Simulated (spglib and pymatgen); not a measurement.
ErCdAu: hexagonal, a = 7.6389 Å, b = 7.6389 Å, c = 3.9328 Å, α = 90.00°, β = 90.00°, γ = 120.00°.

Question: Give the spacings of the planes (320) and (123) and the angle between them.

Answer: d(320) = 1.518 Å, d(123) = 1.161 Å, angle between normals 63.7°; both lie in the zone [6 -9 4].

Question: Give the spacings of the planes (2 -2 3) and (230) and the angle between them.

Answer: d(2 -2 3) = 1.219 Å, d(230) = 1.518 Å, angle between normals 92.4°; both lie in the zone [-9 6 10].

Question: Give the spacings of the planes (2 -1 2) and (3 3 -2) and the angle between them.

Answer: d(2 -1 2) = 1.748 Å, d(3 3 -2) = 1.069 Å, angle between normals 106.9°; both lie in the zone [-4 10 9].

Structure: Materials Project mp-1206166, relaxed with DFT. (spglib and pymatgen; tolerance 0.01 Å.)
